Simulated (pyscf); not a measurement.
Four-centre exchange: H₃C–In(NH₂)–NH₂ + H₂O → H₂N–In(NH₂)–OH + CH₄

Gas phase, singlet surface, charge 0. Bonds broken: In1–C2, O12–H13. Bonds formed: In1–O12, C2–H13. PySCF, gas phase, ωB97X-D3(BJ)/def2-SVP geometries.

Transition state (Å):

```xyz
14

In    -0.9669    -0.0010     0.0967
C      0.3494     2.0472     0.2287
N     -0.7132    -0.6589    -1.8101
N     -2.5929    -0.1887     1.2995
H      1.0846     2.5634     0.8703
H     -0.5936     2.5991     0.3993
H      0.6587     2.2061    -0.8173
H     -0.2891     0.0140    -2.4447
H     -1.5337    -1.0500    -2.2668
H     -3.4297     0.2959     0.9824
H     -2.4259     0.0767     2.2679
O      0.8249    -0.3222     1.2785
H      0.7892     0.8329     0.8268
H      1.5137    -0.8739     0.8836
```

One imaginary mode, 1431i cm⁻¹; descent along it reached the two sides named, in the forms told below.

| bond | change | reactant side (Å) | saddle | product side |
|---|---|---|---|---|
| In1–C2 | breaks | 2.148 | 2.438 | 3.1 |
| O12–H13 | breaks | 0.965 | 1.241 | 2.579 |
| In1–O12 | forms | 2.396 | 2.170 | 2.005 |
| C2–H13 | forms | 3.6 | 1.423 | 1.101 |

Electronic energies relative to the separated reactants (kcal/mol):

```csv
level,barrier,reaction energy,reverse barrier
ωB97X-D3(BJ)/def2-TZVP,18.1,-11.6,29.7
PBE/def2-TZVP,15.2,-12.7,27.9
r²SCAN/def2-TZVP,14.3,-13.4,27.7
B3LYP-D3(BJ)/def2-TZVP,18.5,-12.8,31.3
PBE0-D3(BJ)/def2-TZVP,16.8,-11.0,27.8
M06-2X/def2-TZVP,16.1,-12.9,29.0
ωB97M-D3(BJ)/def2-TZVP,19.2,-11.8,31.0
HF/def2-TZVP,33.3,-14.0,47.3
```

With ωB97M-D3(BJ)/def2-TZVP energies and thermal terms (ideal gas, 1 atm, RRHO with modes under 100 cm⁻¹ raised to 100, one conformer, R ln 2 for chiral ones without a mode under 150 cm⁻¹), in kcal/mol:

```tsv
T (K)	ΔH‡	ΔG‡	ΔH	ΔG
298	17.2	28.3	-11.7	-10.6
600	17.4	39.6	-12.1	-9.3
900	18.1	50.6	-12.3	-7.9
1200	18.9	61.3	-12.4	-6.5
```

On the reactant side the descent ends in an adduct with a In–O contact (not fully relaxed), 14.4 kcal/mol under the separated species and 32.5 kcal/mol under the saddle at ωB97X-D3(BJ)/def2-TZVP. What is counted as formed (In–O) is already present as a longer contact in the reactant adduct; forming that adduct is a step of its own. This is the saddle that the search found; another between the same sides may lie lower. Elements past Kr carry the def2 core potentials, without spin-orbit coupling.
